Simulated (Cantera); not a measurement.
Cantera run:

```python
import numpy as np
import cantera as ct

gas_names = """
    O2 F2
""".split()
cond_names = """
    Li(L) LiF(s) Li2O(s)
""".split()


def load(file, names, dense=False):
    # The tables refer to 1 bar. Condensed volumes are neglected.
    table = {s.name: s for s in ct.Species.list_from_file(file)}
    out = []
    for n in names:
        d = dict(table[n].input_data)
        d["thermo"] = dict(d["thermo"], **{"reference-pressure": 1e5})
        if dense:
            d["equation-of-state"] = {"model": "constant-volume", "density": "1e6 g/cm^3"}
        out.append(ct.Species.from_dict(d))
    return out


species = {s.name: s for s in load("nasa_gas.yaml", gas_names) + load("nasa_condensed.yaml", cond_names)}
T = 950
g = {n: (s.thermo.h(T) - T * s.thermo.s(T)) / (ct.gas_constant * T * np.log(10)) for n, s in species.items()}
valid = cond_names  # the entries whose range holds T


def stable(la, lb):
    # potentials (over RT ln 10) of the two non-metals from log10 p(O2) and log10 p(F2) in bar
    mu = {}
    mu["O"] = (g["O2"] + la) / 2
    mu["F"] = (g["F2"] + lb) / 2
    cost = {}
    for n in valid:
        c = species[n].composition
        cost[n] = (g[n] - sum(c.get(e, 0) * m for e, m in mu.items())) / c["Li"]
    return min(cost, key=cost.get)


results = []
for lb in [0, -2.8, -5.5, -8.3, -11.1, -13.8, -16.6, -19.4, -22.2, -24.9, -27.7, -30.5, -33.2, -36]:
    row = [stable(la, lb) for la in [-31, -29.1, -27.1, -25.2, -23.2, -21.3, -19.4, -17.4, -15.5, -13.6, -11.6, -9.7, -7.8, -5.8, -3.9, -1.9, 0]]
    results.append(row)
    print(f"{lb:6.1f}  " + " ".join(f"{valid.index(n):x}" for n in row))
print("key: " + ", ".join(f"{i:x} {n}" for i, n in enumerate(valid)))
```

Result:

```
   0.0  1 1 1 1 1 1 1 1 1 1 1 1 1 1 1 1 1
  -2.8  1 1 1 1 1 1 1 1 1 1 1 1 1 1 1 1 1
  -5.5  1 1 1 1 1 1 1 1 1 1 1 1 1 1 1 1 1
  -8.3  1 1 1 1 1 1 1 1 1 1 1 1 1 1 1 1 1
 -11.1  1 1 1 1 1 1 1 1 1 1 1 1 1 1 1 1 1
 -13.8  1 1 1 1 1 1 1 1 1 1 1 1 1 1 1 1 1
 -16.6  1 1 1 1 1 1 1 1 1 1 1 1 1 1 1 1 1
 -19.4  1 1 1 1 1 1 1 1 1 1 1 1 1 1 1 1 1
 -22.2  1 1 1 1 1 1 1 1 1 1 1 1 1 1 1 1 1
 -24.9  1 1 1 1 1 1 1 1 1 1 1 1 1 1 1 1 1
 -27.7  1 1 1 1 1 1 1 1 1 1 1 1 1 1 1 1 1
 -30.5  1 1 1 1 1 1 1 1 1 1 1 1 1 1 1 1 1
 -33.2  1 1 1 1 1 1 1 1 1 1 1 1 1 1 1 2 2
 -36.0  1 1 1 1 1 1 1 1 1 1 1 1 2 2 2 2 2
key: 0 Li(L), 1 LiF(s), 2 Li2O(s)
```

Cantera with NASA thermochemical tables; ideal gases at 1 bar, condensed phases pure. Not in the tables: the peroxide.
